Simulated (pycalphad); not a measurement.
All values are pycalphad results on the COST 507 light-alloy database (1999) (1 atm), not direct measurements. The database dates from 1999; later assessments differ in places, in temperatures and in the compounds included. Kinetics are ignored, which matters at the lower temperatures.

Molar enthalpy of Al-0.34Mg-0.95Li (at.%) in equilibrium (SER reference):

| T (°C) | H (kJ/mol) | phases |
|---|---|---|
| 827 | 33.86 | LIQUID |
| 787 | 32.59 | LIQUID |
| 747 | 31.32 | LIQUID |
| 707 | 30.05 | LIQUID |
| 687 | 29.42 | LIQUID |
| 667 | 28.78 | LIQUID |
| 647 | 17.48 | FCC_A1 |
| 627 | 16.82 | FCC_A1 |
| 587 | 15.51 | FCC_A1 |
| 547 | 14.25 | FCC_A1 |
| 507 | 13.02 | FCC_A1 |
| 467 | 11.81 | FCC_A1 |
| 427 | 10.63 | FCC_A1 |
| 387 | 9.47 | FCC_A1 |
| 347 | 8.32 | FCC_A1 |
| 307 | 7.20 | FCC_A1 |
| 267 | 6.09 | FCC_A1 |
| 227 | 5.00 | FCC_A1 |
| 187 | 3.93 | FCC_A1 |
| 147 | 2.88 | FCC_A1 |
| 107 | 1.82 | FCC_A1 + ALLI |

Cooling from 667 °C to 647 °C, across the freezing range, releases 11.3 kJ/mol, or 422 J/g. The slope is 32 J/(mol K) in the liquid and 33 J/(mol K) just below the solidus, where it includes any heat of precipitation. Liquidus 659 °C, solidus 656 °C. Changes were sought between steps of 20 K, so a narrower field can be missed.

Database names, with the compositions (at.%) that they take in these runs: ALLI: Al 52 Li 48. FCC_A1 is fcc.
